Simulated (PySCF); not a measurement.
Gas-phase reaction: SnBr₂ + 2 H₂ + 4 O = Sn(OH)₂ + 2 HOBr

Method: PySCF energies plus ideal-gas RRHO corrections (1 bar). † marks an energy on the PBE0/def2-TZVP geometry and frequencies; other levels use their own. CCSD(T) freezes the core. Open shells (unrestricted): O (multiplicity 3, electronic degeneracy 9); the rest are closed-shell singlets. Spin-orbit splitting is ignored; it lowers the true energy and changes the entropy of O. B3LYP is the form with VWN-RPA correlation. Sn: scalar-relativistic def2 core potential, no spin-orbit coupling. Br: all electrons, no relativistic terms. Sn(OH)₂: computed as isolated molecules; such fragments, hydroxides, amides, oligomers or adducts are transient or little studied in the gas. CCSD(T) isn't extrapolated to the basis-set limit; its ΔH°(298 K) is -1135.9 kJ in def2-SVP and -1307.3 kJ in def2-TZVPP. The harmonic model lacks anharmonicity and excited electronic states, which grow with temperature; levels with a mode under 35 cm⁻¹ are left out. Internal rotation in Sn(OH)₂ is treated as a harmonic vibration of one conformer, which makes the entropy rough. Soft modes under 120 cm⁻¹ make the harmonic entropy rough for SnBr₂.

```
level                ΔE electronic, kJ  ΔH°(298 K), kJ  ΔS°(298 K), J/K  ΔG°(2000 K), kJ
-------------------  -----------------  --------------  ---------------  ---------------
B3LYP/def2-TZVP†                 -1387           -1329             -447             -378
CCSD(T)/def2-SVP†                -1194           -1136             -447             -184
CCSD(T)/def2-TZVPP†              -1365           -1307             -447             -356
M06-2X/def2-TZVP†                -1416           -1358             -447             -407
PBE/def2-SVP                     -1518           -1465             -446             -520
PBE/def2-TZVP†                   -1550           -1493             -447             -541
r2SCAN/def2-TZVP†                -1412           -1354             -447             -403
ωB97M-V/def2-TZVP†               -1426           -1369             -447             -417
ωB97X-V/def2-TZVP†               -1420           -1363             -447             -411
```
ΔH° is lowest at PBE/def2-TZVP† and highest at CCSD(T)/def2-SVP†. No reference value is set beside these.
